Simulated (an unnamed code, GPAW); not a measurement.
## Dielectric function and optical constants of CsSiF3 (model structure)

Aim: the dielectric function of CsSiF3 (model structure), and the optical constants that follow from it. The structure is a model built here, which may or may not match a known phase. It was built so: All Cl replaced by F and Ge replaced by Si in the R3m structure of CsGeCl3. The cell is first relaxed with the unnamed code.

Method: DFT, PBE, plane-wave PAW (GPAW data sets), scalar-relativistic, RPA, optical limit, in GPAW 26.7.0.

**1. Starting point**

It takes space group R3m (No. 160, trigonal). Conventional cell: a = 6.205 Å, b = 6.205 Å, c = 7.691 Å, α = 90.00°, β = 90.00°, γ = 120.00°. Nearest to Cs lie 12 F at 3.11 to 3.15 Å. Nearest to Si lie 3 F at 1.91 Å. Nearest to F lie 2 Si at 1.91 to 2.50 Å and 4 Cs at 3.11 to 3.15 Å. All Cl replaced by F and Ge replaced by Si in the R3m structure of CsGeCl3. Farther neighbours and most contacts between anions are not listed.

**2. Relaxation**

The structure was built or cut out here, so it is relaxed before any spectrum is computed.

This step: DFT, PBE, plane-wave PAW, default files, scalar-relativistic, relaxation (unnamed code).

input.yaml reads:

```yaml
crystal:
  lattice:
    - [3.10271579, 1.7913538, 2.56351285]
    - [-3.10271579, 1.7913538, 2.56351285]
    - [0.0, -3.58270759, 2.56351285]
  atoms:
    - { symbol: Cs, position: [0.99840335, 0.99840335, 0.99840335] }
    - { symbol: Si, position: [0.51553315, 0.51553315, 0.51553315] }
    - { symbol: F, position: [0.94863817, 0.49671267, 0.49671267] }
    - { symbol: F, position: [0.49671267, 0.94863817, 0.49671267] }
    - { symbol: F, position: [0.49671267, 0.49671267, 0.94863817] }
kpoints:
  mp_grid: { grid: [5, 5, 5] }
scf:
  occupations: { method: fermi_dirac, width: 0.05 }
hamiltonian:
  xc: pbe
output:
  forces: true
  stress: true
  write_density: true
  write_potential: true
  elf: true
  volumetric_format: npy
relax:
  f_tol: 0.02
  max_steps: 50
  cell: {}
```

Run with:

```console
$ dft run input.yaml --threads 1 --pin off --max-ram 4096MiB --backend cpu --events-out ev --progress --plain --runs-dir out
```

Numbers of over 12 decimals in the logs are rounded to 6 here.

Log:

```text
Engine: dft, aarch64-unknown-linux-gnu
Pseudopotentials: kind: paw
Pseudopotential: Cs, paw, valence charge 9, recommended cutoff 420 eV (normal), Cs.paw
Pseudopotential: Si, paw, valence charge 4, recommended cutoff 420 eV (normal), Si.paw
Pseudopotential: F, paw, valence charge 7, recommended cutoff 420 eV (normal), F.paw
Functional definition: PBE
  parameter kappa = 0.804
  parameter beta = 0.066725
  exchange = pbe_x(kappa = kappa, mu = beta*pi^2/3)
  correlation = pbe_c(beta = beta)
Crystal: 5 atoms, lattice volume = 85.489 Å³
Basis set: ecut = 420 eV, 1713 PW (Γ), exchange–correlation on 60×60×60 points (8 copies of the dense FFT grid, shifted against one another)
Bands: 22, of which v1, the nominal top of the filled ones, is band 17 counted from 1 (16 counted from 0)
Symmetry: 6 space group operations
Space group: R3m (ITA 160), of the structure as read, at distance tolerance 4.4e-5 Å
k-points: 19 of 125 (time reversal used)
Non-local potential: Cs, projectors of the file, l = 0: 3, l = 1: 2, l = 2: 2, l = 3: 2
Non-local potential: Si, projectors of the file, l = 0: 2, l = 1: 2, l = 2: 2
Non-local potential: F, projectors of the file, l = 0: 2, l = 1: 2, l = 2: 1
PAW form: soft (Blöchl's): semilocal exchange-correlation on the pseudo side does not see the compensation charge
PAW one-centre angular grid: Cs, 194 points (default); XC on 64 Gauss nodes
PAW one-centre angular grid: Si, 110 points (default); XC on 64 Gauss nodes
PAW one-centre angular grid: F, 110 points (default); XC on 64 Gauss nodes
Initial density: superposition of atomic densities (neutral atoms: chi_scale 0, normalization atom), corrected by the library's trained network
Initial wavefunctions: pseudopotential atomic-orbital guess
Functional: x = pbe(κ = 0.804, μ = 0.219515), c = pbe(β = 0.066725)
SCF iter   1: F=—  HF=-8734.877426 eV  |F-HF|=—  |Δ(HF+E_count)|=         —  Δρ=2.37e-3  dr2=2.12e-3  ethr=1.77e-3  ⟨swp⟩=6.2  Hψ=2163  notcnv=0
preconditioner: auto → Resta (q_TF=auto, 2.340 Å⁻¹)  ε∞=4.3  [insulator: Δε(μ)=2.450 eV  Ē_g=11.305 eV  σ=0.050 eV  W_gap=1.00  n_scr=18 (ndim 8)  ℏωp=20.5 eV  f_vac=0.015  D(μ)=0.00/eV (n_scr^D=0)  ε∞_Penn≈4.3]
SCF iter   2: F=—  HF=-8734.878408 eV  |F-HF|=—  |Δ(HF+E_count)|=   9.83e-4  Δρ=1.31e-3  dr2=7.57e-4  ethr=6.23e-6  ⟨swp⟩=2.2  Hψ=774  notcnv=0  defer=1
SCF iter   3: F=—  HF=-8734.878526 eV  |F-HF|=—  |Δ(HF+E_count)|=   1.17e-4  Δρ=3.29e-4  dr2=4.53e-5  ethr=2.23e-6  ⟨swp⟩=2.0  Hψ=647  notcnv=0  defer=1
SCF iter   4: F=—  HF=-8734.878629 eV  |F-HF|=—  |Δ(HF+E_count)|=   1.03e-4  Δρ=1.79e-4  dr2=1.79e-5  ethr=1.33e-7  ⟨swp⟩=2.0  Hψ=724  notcnv=0  defer=1
SCF iter   5: F=—  HF=-8734.878626 eV  |F-HF|=—  |Δ(HF+E_count)|=   2.76e-6  Δρ=3.34e-5  dr2=1.18e-6  ethr=5.25e-8  ⟨swp⟩=2.0  Hψ=610  notcnv=0  defer=1
SCF iter   6: F=—  HF=-8734.878627 eV  |F-HF|=—  |Δ(HF+E_count)|=   4.96e-7  Δρ=1.22e-5  dr2=2.06e-7  ethr=3.48e-9  ⟨swp⟩=2.8  Hψ=682  notcnv=0  defer=1
SCF iter   7: F=-8734.878627 eV  HF=-8734.878627 eV  |F-HF|=1.30e-9  |Δ(HF+E_count)|=   1.35e-7  Δρ=4.53e-6  dr2=1.98e-8  ethr=2.94e-10  ⟨swp⟩=8.2  Hψ=2422  notcnv=0
SCF 1 converged in 7 iterations: F = -8734.878627 eV  dr2 = 1.98e-8
  greatest PAW one-centre occupation: 0.933 electrons in one spin orbital (limit 2), on the F atom at site 4 (counted from 0), in its partial waves of l = 0
relax step   1: F+E_penalty+E_count = -8734.87862696 eV  Δ(F+E_penalty+E_count) = +0.000e0 eV  max|allowed force component| = 1.470e0 eV/Å  Δτ_max = 0.0000 Å  P = +4.431 GPa  Ω = 85.489 Å³  (7 SCF iters, dr2 threshold 1.00e-7 eV, accepted)
Crystal: 5 atoms, lattice volume = 97.716 Å³
Basis set: ecut = 420 eV, 1935 PW (Γ), exchange–correlation on 60×60×60 points (8 copies of the dense FFT grid, shifted against one another)
Initial density: handed on by an earlier stage of this run
Initial wavefunctions: those handed on with the density
iter 1 solved again at ethr=8.98e-4 eV; its pass at ethr=3.10e-3 eV (dr2=3.05e-1 eV) is discarded
SCF iter   1: F=—  HF=-8735.596413 eV  |F-HF|=—  |Δ(HF+E_count)|=         —  Δρ=2.57e-2  dr2=3.04e-1  ethr=8.98e-4  ⟨swp⟩=1.0  Hψ=2752  notcnv=0
preconditioner: auto → Resta (q_TF=auto, 2.288 Å⁻¹)  ε∞=4.0  [insulator: Δε(μ)=3.410 eV  Ē_g=10.990 eV  σ=0.050 eV  W_gap=1.00  n_scr=18 (ndim 8)  ℏωp=19.2 eV  f_vac=0.039  D(μ)=0.00/eV (n_scr^D=0)  ε∞_Penn≈4.0]
SCF iter   2: F=—  HF=-8735.531291 eV  |F-HF|=—  |Δ(HF+E_count)|=   6.51e-2  Δρ=1.27e-2  dr2=7.40e-2  ethr=8.95e-4  ⟨swp⟩=3.1  Hψ=763  notcnv=0
SCF iter   3: F=—  HF=-8735.517534 eV  |F-HF|=—  |Δ(HF+E_count)|=   1.38e-2  Δρ=4.40e-3  dr2=1.34e-2  ethr=2.18e-4  ⟨swp⟩=3.1  Hψ=879  notcnv=0  defer=19
SCF iter   4: F=—  HF=-8735.514300 eV  |F-HF|=—  |Δ(HF+E_count)|=   3.23e-3  Δρ=1.04e-3  dr2=1.20e-3  ethr=3.95e-5  ⟨swp⟩=2.0  Hψ=713  notcnv=0  defer=19
SCF iter   5: F=—  HF=-8735.514270 eV  |F-HF|=—  |Δ(HF+E_count)|=   3.06e-5  Δρ=1.87e-4  dr2=3.90e-5  ethr=3.54e-6  ⟨swp⟩=2.0  Hψ=635  notcnv=0  defer=19
SCF iter   6: F=—  HF=-8735.513237 eV  |F-HF|=—  |Δ(HF+E_count)|=   1.03e-3  Δρ=3.31e-5  dr2=9.41e-7  ethr=1.15e-7  ⟨swp⟩=2.0  Hψ=663  notcnv=0  defer=19
SCF iter   7: F=-8735.513239 eV  HF=-8735.513239 eV  |F-HF|=6.28e-8  |Δ(HF+E_count)|=   1.47e-6  Δρ=6.35e-6  dr2=4.25e-8  ethr=1.47e-9  ⟨swp⟩=9.3  Hψ=2822  notcnv=0
SCF 2 converged in 7 iterations: F = -8735.513239 eV  dr2 = 4.25e-8
  greatest PAW one-centre occupation: 0.932 electrons in one spin orbital (limit 2), on the F atom at site 2 (counted from 0), in its partial waves of l = 0
relax step   2: F+E_penalty+E_count = -8735.51323880 eV  Δ(F+E_penalty+E_count) = -6.346e-1 eV  max|allowed force component| = 2.729e0 eV/Å  Δτ_max = 0.1659 Å  P = -2.693 GPa  Ω = 97.716 Å³  energy of the carried Pulay correction = -2.972e-2 eV  (7 SCF iters, dr2 threshold 5.00e-7 eV, accepted)
Crystal: 5 atoms, lattice volume = 104.924 Å³
Basis set: ecut = 420 eV, 2043 PW (Γ), exchange–correlation on 60×60×60 points (8 copies of the dense FFT grid, shifted against one another)
iter 1 solved again at ethr=5.81e-4 eV; its pass at ethr=3.10e-3 eV (dr2=1.98e-1 eV) is discarded
SCF iter   1: F=—  HF=-8735.937694 eV  |F-HF|=—  |Δ(HF+E_count)|=         —  Δρ=2.25e-2  dr2=2.01e-1  ethr=5.81e-4  ⟨swp⟩=1.9  Hψ=2539  notcnv=0
preconditioner: auto → Resta (q_TF=auto, 2.261 Å⁻¹)  ε∞=3.8  [insulator: Δε(μ)=3.937 eV  Ē_g=11.044 eV  σ=0.050 eV  W_gap=1.00  n_scr=18 (ndim 8)  ℏωp=18.5 eV  f_vac=0.057  D(μ)=0.00/eV (n_scr^D=0)  ε∞_Penn≈3.8]
SCF iter   2: F=—  HF=-8735.902358 eV  |F-HF|=—  |Δ(HF+E_count)|=   3.53e-2  Δρ=1.08e-2  dr2=5.31e-2  ethr=5.81e-4  ⟨swp⟩=3.0  Hψ=757  notcnv=0
[...]
relax step   9: F+E_penalty+E_count = -8736.22396071 eV  Δ(F+E_penalty+E_count) = -1.609e-1 eV  max|allowed force component| = 2.967e-2 eV/Å  Δτ_max = 0.0000 Å  P = +2.393 GPa  Ω = 103.587 Å³  stress off target by 2.85e0 GPa  SCF on the basis re-selected at this cell (its energy is not comparable with the rows above)  (7 SCF iters)
relax step  10: F+E_penalty+E_count = -8736.28401835 eV  Δ(F+E_penalty+E_count) = -6.006e-2 eV  max|allowed force component| = 6.853e-3 eV/Å  Δτ_max = 0.0404 Å  P = +1.034 GPa  Ω = 110.453 Å³  energy of the carried Pulay correction = -1.930e-2 eV  (6 SCF iters, dr2 threshold 5.00e-7 eV, accepted)
relax step  11: F+E_penalty+E_count = -8736.28135792 eV  Δ(F+E_penalty+E_count) = +2.660e-3 eV  max|allowed force component| = 3.659e-2 eV/Å  Δτ_max = 0.0307 Å  P = +0.044 GPa  Ω = 116.572 Å³  energy of the carried Pulay correction = -4.634e-2 eV  (6 SCF iters, dr2 threshold 5.00e-7 eV, accepted)
relax step  12: F+E_penalty+E_count = -8736.28176967 eV  Δ(F+E_penalty+E_count) = -4.118e-4 eV  max|allowed force component| = 3.121e-3 eV/Å  Δτ_max = 0.0062 Å  P = -0.001 GPa  Ω = 116.502 Å³  energy of the carried Pulay correction = -4.602e-2 eV  (5 SCF iters, dr2 threshold 8.37e-8 eV, accepted)
relax step  13: F+E_penalty+E_count = -8736.34251740 eV  Δ(F+E_penalty+E_count) = -6.075e-2 eV  max|allowed force component| = 1.555e-2 eV/Å  Δτ_max = 0.0000 Å  P = +0.472 GPa  Ω = 116.502 Å³  stress off target by 6.51e-1 GPa  SCF on the basis re-selected at this cell (its energy is not comparable with the rows above)  (7 SCF iters)
relax step  14: F+E_penalty+E_count = -8736.34651260 eV  Δ(F+E_penalty+E_count) = -3.995e-3 eV  max|allowed force component| = 3.564e-2 eV/Å  Δτ_max = 0.0179 Å  P = +0.174 GPa  Ω = 118.950 Å³  energy of the carried Pulay correction = -5.118e-3 eV  (5 SCF iters, dr2 threshold 5.00e-7 eV, accepted)
relax step  15: F+E_penalty+E_count = -8736.34238408 eV  Δ(F+E_penalty+E_count) = +4.129e-3 eV  max|allowed force component| = 6.364e-2 eV/Å  Δτ_max = 0.0403 Å  P = -0.016 GPa  Ω = 121.237 Å³  energy of the carried Pulay correction = -1.081e-2 eV  (6 SCF iters, dr2 threshold 1.38e-7 eV, accepted)
relax step  16: F+E_penalty+E_count = -8736.34304137 eV  Δ(F+E_penalty+E_count) = -6.573e-4 eV  max|allowed force component| = 1.198e-2 eV/Å  Δτ_max = 0.0255 Å  P = -0.006 GPa  Ω = 121.155 Å³  energy of the carried Pulay correction = -1.059e-2 eV  (5 SCF iters, dr2 threshold 2.53e-7 eV, accepted)
relax step  17: F+E_penalty+E_count = -8736.35703359 eV  Δ(F+E_penalty+E_count) = -1.399e-2 eV  max|allowed force component| = 7.331e-3 eV/Å  Δτ_max = 0.0000 Å  P = +0.082 GPa  Ω = 121.155 Å³  stress off target by 1.57e-1 GPa  SCF on the basis re-selected at this cell (its energy is not comparable with the rows above)  (6 SCF iters)
relax step  18: F+E_penalty+E_count = -8736.35641551 eV  Δ(F+E_penalty+E_count) = +6.181e-4 eV  max|allowed force component| = 2.157e-3 eV/Å  Δτ_max = 0.0199 Å  P = +0.012 GPa  Ω = 122.111 Å³  energy of the carried Pulay correction = -1.818e-3 eV  (6 SCF iters, dr2 threshold 6.19e-8 eV, accepted)
relax step  19: F+E_penalty+E_count = -8736.35605549 eV  Δ(F+E_penalty+E_count) = +3.600e-4 eV  max|allowed force component| = 3.084e-4 eV/Å  Δτ_max = 0.0034 Å  P = +0.002 GPa  Ω = 122.311 Å³  energy of the carried Pulay correction = -2.215e-3 eV  (7 SCF iters, accepted)
iter 1 solved again at ethr=3.60e-7 eV; its pass at ethr=3.10e-3 eV (dr2=1.22e-4 eV) is discarded
SCF iter   1: F=—  HF=-8736.358395 eV  |F-HF|=—  |Δ(HF+E_count)|=         —  Δρ=1.16e-4  dr2=2.12e-6  ethr=3.60e-7  ⟨swp⟩=3.1  Hψ=3522  notcnv=0
preconditioner: auto → Resta (q_TF=auto, 2.204 Å⁻¹)  ε∞=3.4  [insulator: Δε(μ)=3.619 eV  Ē_g=11.073 eV  σ=0.050 eV  W_gap=1.00  n_scr=24 (ndim 8)  ℏωp=17.1 eV  f_vac=0.133  D(μ)=0.00/eV (n_scr^D=0)  ε∞_Penn≈3.4]
SCF iter   2: F=—  HF=-8736.358698 eV  |F-HF|=—  |Δ(HF+E_count)|=   3.04e-4  Δρ=5.40e-5  dr2=5.63e-7  ethr=6.22e-9  ⟨swp⟩=2.0  Hψ=741  notcnv=0
SCF iter   3: F=—  HF=-8736.358718 eV  |F-HF|=—  |Δ(HF+E_count)|=   1.98e-5  Δρ=2.07e-5  dr2=6.62e-8  ethr=1.66e-9  ⟨swp⟩=2.0  Hψ=661  notcnv=0
SCF iter   4: F=—  HF=-8736.358721 eV  |F-HF|=—  |Δ(HF+E_count)|=   2.56e-6  Δρ=9.25e-7  dr2=5.31e-10  ethr=1.95e-10  ⟨swp⟩=2.0  Hψ=741  notcnv=0
SCF iter   5: F=-8736.358721 eV  HF=-8736.358721 eV  |F-HF|=5.82e-11  |Δ(HF+E_count)|=  7.39e-10  Δρ=2.10e-7  dr2=4.86e-11  ethr=1.00e-12  ⟨swp⟩=7.4  Hψ=2273  notcnv=0
SCF 20 converged in 5 iterations: F = -8736.358721 eV  dr2 = 4.86e-11
relax step  20: F+E_penalty+E_count = -8736.35872074 eV  Δ(F+E_penalty+E_count) = -2.665e-3 eV  max|allowed force component| = 1.517e-3 eV/Å  Δτ_max = 0.0000 Å  P = +0.018 GPa  Ω = 122.311 Å³  stress off target by 4.45e-2 GPa  SCF on the basis re-selected at this cell (its energy is not comparable with the rows above)  (5 SCF iters)
basis re-selected at this cell: Δ(F+E_penalty+E_count) = -2.665e-3 eV, ΔP = +0.016 GPa vs the last step (what re-selecting the basis moved, of the pressure what is left beyond the Pulay correction that the steps carried, after the strain that the cell walked since its last selection, with what the two solves' SCF thresholds leave and, on support functions, any second-order correction that the steps lacked; it is no m [...]
SCF converged after 5 iterations
Free energy (F): -8736.358721 eV
Harris-Foulkes:  -8736.358721 eV  (|F-HF|=5.82e-11)
Internal energy: -8736.358721 eV  (E = F + TS)
E sigma→0 (E₀):  -8736.358721 eV
Fermi energy:    4.710625 eV
--- Per-component energies (eV) ---
  E_band       = -237.844339
  E_kinetic    = 803.268223
  E_local      = -2708.849677  (includes V_loc(G=0)·N_el)
  E_nonlocal   = 274.929251
  E_hartree    = 1046.855929
  E_xc         = -469.190172
  E_vxc        = -480.161391  (∫ρ·V_xc dr)
  E_paw        = -6180.333047  (= ΣΔE_a)
  E_vpaw       = -220.748859  (= ΣTr[D̂ρ^β])
  E_aug_tail   = 0.006187  (compensation charges beyond the density's cutoff)
  E_ewald      = -1503.045415
  E_smearing   = -0.000000  (= −TS)
  E_closure    = -0.000000  (closes the sum)
  Σ components = -8736.358721   (vs F -8736.358721, Δ=0.00e0)
--- Forces (eV/Å), atoms counted from 1 ---
  atom   1  Cs     0.00000000     0.00000000     0.00006778
  atom   2  Si     0.00000000    -0.00000000    -0.00152453
  atom   3  F      0.00046112     0.00026623     0.00047362
  atom   4  F     -0.00046112     0.00026623     0.00047362
  atom   5  F      0.00000000    -0.00053246     0.00047362
  max |Σ_I F_I| component: 3.59e-5 eV/Å
--- Stress (GPa, compression-positive) ---
        0.044490      -0.000000      -0.000000
       -0.000000       0.044490      -0.000000
       -0.000000      -0.000000      -0.036301
  P = ⅓ Tr σ = 0.0176 GPa (0.176 kbar)
--- Band table (eV; the first three rows and the last of 19) ---
  k-point 0: bands = [... 13 lower, -1.4384, -1.4384, -1.3156, 1.7184, 7.2006, 7.3767, 7.3767, 9.4128, ... 1 higher]
  k-point 1: bands = [... 13 lower, -1.4734, -1.4531, -1.2972, 1.9469, 6.9165, 7.4541, 7.8762, 9.1787, ... 1 higher]
  k-point 2: bands = [... 13 lower, -1.5117, -1.4814, -1.2677, 2.3233, 6.5177, 7.5791, 8.7857, 9.0009, ... 1 higher]
  k-point 18: bands = [... 13 lower, -1.4560, -1.4543, -1.1635, 2.8984, 6.7910, 6.8085, 8.7261, 9.3571, ... 1 higher]
--- Relaxed structure (16 steps of the walk, 16 accepted, 4 SCFs on fresh bases) ---
  F+E_penalty+E_count = -8736.35872074 eV   max|allowed force component| = 1.517e-3 eV/Å   (the final SCF, on the basis selected at the relaxed cell)
  cell:  # Å, volume = 122.3111 Å³
    - [3.684259, 2.127108, 2.601207]
    - [-3.684259, 2.127108, 2.601207]
    - [0, -4.254216, 2.601207]
  atoms:
    - { symbol: Cs, position: [1.035891, 1.035891, 1.035891] }
    - { symbol: Si, position: [0.518543, 0.518543, 0.518543] }
    - { symbol: F, position: [0.860638, 0.520464, 0.520464] }
    - { symbol: F, position: [0.520464, 0.860638, 0.520464] }
    - { symbol: F, position: [0.520464, 0.520464, 0.860638] }
```

Run time: 1.7 min. Hardware: 1 thread of Arm Neoverse V1, shared host; peak memory 0.34 GiB.

Step by step:

```csv
step,energy less that of the first step (eV),largest force component (eV/Å),pressure (GPa),volume (Å³)
1,0.0000,1.4700,4.43,85.49
2,-0.6346,2.7286,-2.69,97.72
3,-1.0121,2.3392,-2.84,104.92
4,-1.1237,1.0024,0.58,106.67
5,-1.1838,0.0579,0.32,102.62
6,-1.1841,0.0397,0.07,103.24
7,-1.1842,0.0121,-0.02,103.56
8,-1.1845,0.0051,0.01,103.59
9*,-1.3453,0.0297,2.39,103.59
10,-1.4054,0.0069,1.03,110.45
11,-1.4027,0.0366,0.04,116.57
12,-1.4031,0.0031,0.00,116.50
13*,-1.4639,0.0155,0.47,116.50
14,-1.4679,0.0356,0.17,118.95
15,-1.4638,0.0636,-0.02,121.24
16,-1.4644,0.0120,-0.01,121.15
17*,-1.4784,0.0073,0.08,121.15
18,-1.4778,0.0022,0.01,122.11
19,-1.4774,0.0003,0.00,122.31
20*,-1.4801,0.0015,0.02,122.31
```

Relaxation steps marked * repeat the geometry before them on a plane-wave basis chosen anew for their cell, so energy and pressure can jump there.

Forces are held to the 6 operations that the run works with; a distortion that breaks them can't arise in this run.

```csv
cell as run,before,after,change
a (Å),4.405,4.986,+13.2 %
b (Å),4.405,4.986,+13.2 %
c (Å),4.405,4.986,+13.2 %
α (°),89.55,95.27,+6.4 %
β (°),89.55,95.27,+6.4 %
γ (°),89.55,95.27,+6.4 %
volume (Å³/atom),17.10,24.46,+43.1 %
```

The atoms that moved most (Å, as changes of fractional coordinates times the final cell):

```csv
atom,dx,dy,dz,length
F5,0.000,0.475,-0.105,0.487
F4,0.412,-0.238,-0.105,0.487
F3,-0.412,-0.238,-0.105,0.487
Cs1,0.000,0.000,0.293,0.293
Si2,0.000,0.000,0.023,0.023
```

Final coordinates:

```
Cs Si F
1.0
     3.68426    2.12711    2.60121
    -3.68426    2.12711    2.60121
     0.00000   -4.25422    2.60121
Cs Si F
1 1 3
Cartesian
  0.0000 0.0000 8.0837
  0.0000 0.0000 4.0465
  1.2533 0.7236 4.9464
  -1.2533 0.7236 4.9464
  0.0000 -1.4472 4.9464
```

The relaxation ends with a largest force component of 0.0015 eV/Å and a pressure of 0.02 GPa.

[end of part 1 of 3]

[Machine, clock and banner lines and Python warnings are left out of the logs.]

[Logs are printed without paths, hosts, clocks, repeated set-up lines and the standing remarks that a program may print on its own settings, such as how far it seeks lower states.]

[Hosts, paths, dates, database ids (printed as entryN), source tags and the programs' standing remarks are cut or masked in the printed files.]
